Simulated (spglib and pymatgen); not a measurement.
**Cs2CrF6 in Fm-3m**

Space group Fm-3m (No. 225); a = b = c = 9.1618 Å, α = β = γ = 90.00°

```
atom  site  symmetry       x       y       z
----  ----  --------  ------  ------  ------
Cs      8c      -43m  0.2500  0.2500  0.2500
Cr      4a      m-3m  0.0000  0.0000  0.0000
F      24e      4m.m  0.0000  0.0000  0.2045
```

Question: Decompose the zone-centre vibrations into irreducible representations and say which are IR or Raman active.

Answer: Point group m-3m, 9 atoms in the primitive cell, 27 modes. Γ = A1g + Eg + T1g + 2T2g + 4T1u + T2u. Acoustic: T1u. IR active: 3T1u. Raman active: A1g + Eg + 2T2g. Silent: T1g + T2u. (Labels as in phonopy's character tables, standard setting.)

The structure is the DFT-relaxed one (GGA, GGA+U or r2SCAN) of Materials Project entry mp-557324. (spglib and pymatgen; tolerance 0.01 Å.)
